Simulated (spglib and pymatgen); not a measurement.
## KIO3 structure problem

Space group P1 (No. 1); a = 7.672 Å, b = 7.681 Å, c = 7.691 Å, α = 109.52°, β = 109.38°, γ = 109.10°

| atom | site | symmetry | x | y | z |
|---|---|---|---|---|---|
| K | 1a | 1 | 0.4656 | 0.5084 | 0.5140 |
| K | 1a | 1 | 0.9883 | 0.9990 | 0.4810 |
| K | 1a | 1 | 0.9858 | 0.4872 | 0.9987 |
| K | 1a | 1 | 0.4924 | 0.9760 | 0.0032 |
| I | 1a | 1 | 0.9781 | 0.5049 | 0.5010 |
| I | 1a | 1 | 0.4910 | 0.0024 | 0.5043 |
| I | 1a | 1 | 0.4895 | 0.4886 | 0.0096 |
| I | 1a | 1 | 0.9987 | 0.9941 | 0.9935 |
| O | 1a | 1 | 0.1410 | 0.7042 | 0.4617 |
| O | 1a | 1 | 0.1896 | 0.5235 | 0.7171 |
| O | 1a | 1 | 0.8899 | 0.6562 | 0.6517 |
| O | 1a | 1 | 0.6480 | 0.9815 | 0.7246 |
| O | 1a | 1 | 0.4523 | 0.2144 | 0.6481 |
| O | 1a | 1 | 0.7021 | 0.1522 | 0.4693 |
| O | 1a | 1 | 0.6565 | 0.4062 | 0.1510 |
| O | 1a | 1 | 0.4523 | 0.6430 | 0.2175 |
| O | 1a | 1 | 0.1521 | 0.1540 | 0.9143 |
| O | 1a | 1 | 0.0224 | 0.2048 | 0.2151 |
| O | 1a | 1 | 0.1937 | 0.9402 | 0.1420 |
| O | 1a | 1 | 0.6928 | 0.7067 | 0.0231 |

Problem. List the spots of the zero-order Laue zone for the beam along [010].

Solution. one of each Friedel pair, out to 0.57 1/Å (kinematic intensities, thin crystal, no double diffraction; above 0.5 % of the strongest):

| hkl | g (1/Å) | d (Å) | I (%) |
|---|---|---|---|
| 2 0 -1 | 0.276 | 3.625 | 0.9 |
| 1 0 -2 | 0.276 | 3.624 | 1.1 |
| 200 | 0.318 | 3.149 | 96 |
| 002 | 0.318 | 3.148 | 100 |
| 2 0 -2 | 0.319 | 3.134 | 82 |
| 201 | 0.420 | 2.384 | 1.8 |
| 102 | 0.420 | 2.383 | 1.9 |
| 3 0 -1 | 0.421 | 2.376 | 0.8 |
| 3 0 -2 | 0.422 | 2.371 | 1.2 |
| 2 0 -3 | 0.422 | 2.371 | 2.4 |
| 3 0 -3 | 0.479 | 2.089 | 0.7 |
| 202 | 0.549 | 1.821 | 37 |
| 4 0 -2 | 0.552 | 1.813 | 30 |
| 2 0 -4 | 0.552 | 1.812 | 30 |
| 1 0 -4 | 0.573 | 1.744 | 0.9 |

Coordinates from mp-23487 of the Materials Project (computed, not measured). Analysis: spglib and pymatgen, 0.01 Å.
